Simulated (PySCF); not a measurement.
Gas-phase reaction: 4 BH₂Cl ⇌ 2 BHCl₂ + 2 BH₂ + H₂

Computed with PySCF and rigid-rotor harmonic-oscillator thermochemistry at 1 bar. S°(298 K) at PBE0/def2-TZVP differs from the NASA 1993 table for BH₂ (+14 J/mol/K); whether the harmonic model or the table's entry is off was not settled. † marks an energy on the PBE0/def2-TZVP geometry and frequencies. MP2 and CCSD(T) freeze the core. Open shells (unrestricted): BH₂ (multiplicity 2); the rest are closed-shell singlets. B3LYP is the form with VWN-RPA correlation. BH₂Cl: computed as isolated molecules; such fragments, hydroxides, amides, oligomers or adducts are transient or little studied in the gas. MP2 isn't extrapolated to the basis-set limit; its ΔH°(298 K) is 447.7 kJ in def2-SVP and 453.4 kJ in def2-TZVPP. CCSD(T) isn't extrapolated to the basis-set limit; its ΔH°(298 K) is 456.3 kJ in def2-SVP and 458.7 kJ in def2-TZVPP. The harmonic model lacks anharmonicity and excited electronic states, which grow with temperature; levels with a mode under 35 cm⁻¹ are left out.

ΔH° and ΔS° at 298 K: B3LYP/def2-TZVP† 459 kJ, 117 J/K; CCSD(T)/def2-SVP† 456 kJ, 117 J/K; HF/def2-TZVP† 381 kJ, 117 J/K; MP2/def2-SVP† 448 kJ, 117 J/K; MP2/def2-TZVPP† 453 kJ, 117 J/K.

With the heat capacities included, give log10 K (1 bar) at 500, 1000, 1200, 1800, 2000 K from B3LYP/def2-TZVP†, CCSD(T)/def2-SVP†, HF/def2-TZVP†, MP2/def2-SVP†, MP2/def2-TZVPP†.


| T (K) | B3LYP/def2-TZVP† | CCSD(T)/def2-SVP† | HF/def2-TZVP† | MP2/def2-SVP† | MP2/def2-TZVPP† |
|---|---|---|---|---|---|
| 500 | -41.6 | -41.4 | -33.5 | -40.5 | -41.1 |
| 1000 | -17.2 | -17.1 | -13.1 | -16.6 | -16.9 |
| 1200 | -13.1 | -13.0 | -9.7 | -12.6 | -12.9 |
| 1800 | -6.4 | -6.3 | -4.1 | -6.0 | -6.2 |
| 2000 | -5.0 | -4.9 | -3.0 | -4.7 | -4.9 |
